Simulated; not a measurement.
A set of cells, compared by their band gap.

Cell A: a slab of composition Ga2N2 built on GaN (wurtzite, P6₃mc) (0001), with 2 atoms on that crystal's sites, 4 atoms, hexagonal cell of 3.20 Å (8.9 Å²), symmetry P-3m1 within 0.02 Å, 2.6 Å thick under 16 Å of vacuum, in-plane vectors held at the crystal's; planes from bottom to top: GaN × 2; spin state with PBE: run without spin, k-point mesh 11×11×1.
```
CELL_PARAMETERS angstrom
      3.19677     0.00000     0.00000
     -1.59839     2.76849     0.00000
      0.00000     0.00000    18.48705
ATOMIC_POSITIONS crystal
  Ga 0.33333 0.66667 0.43345
  N  0.66667 0.33333 0.42978
  Ga 0.66667 0.33333 0.56655
  N  0.33333 0.66667 0.57022
```

Cell B: GaN (wurtzite, P6₃mc), 4 atoms in the cell, the relaxed perfect crystal repeated, atoms not moved again, k-point mesh 11×11×6 on the run's own vectors.

All numbers come from an electronic-structure code, plane waves with PAW, its PAW set soft_1, cutoff 420 eV, 500 eV for r2SCAN. The structures are at rest with PBE+D3(BJ), within the held lattices; other levels are single points on them. Neutral cells; Fermi-Dirac smearing of at most 0.05 eV in the solids, energies taken to zero width. The lattices are those relaxed with PBE+D3(BJ) or held as stated, so at other levels the solids can be strained, which adds to the spread. No correction for cell size. The runs are scalar-relativistic, without spin-orbit coupling. A dispersion term ran beside these levels; it doesn't touch the electrons. Gaps are highest filled to lowest empty Kohn-Sham level on the run's k-point mesh, states of defects and surfaces included; edges off the mesh make the true gap smaller, and under 0.08 eV counts as none; a gap is called direct where the least direct separation is within 0.02 eV of it.

What does PBE give for the band gap of each cell (eV)?


```tsv
cell	PBE
A	2.38
B	1.85
```

With PBE the value of A exceeds that of B by 0.53 eV.

How do the other levels compare?


```csv
cell,r2SCAN
A,2.82
B,2.26
```

With r2SCAN the value of A exceeds that of B by 0.56 eV.
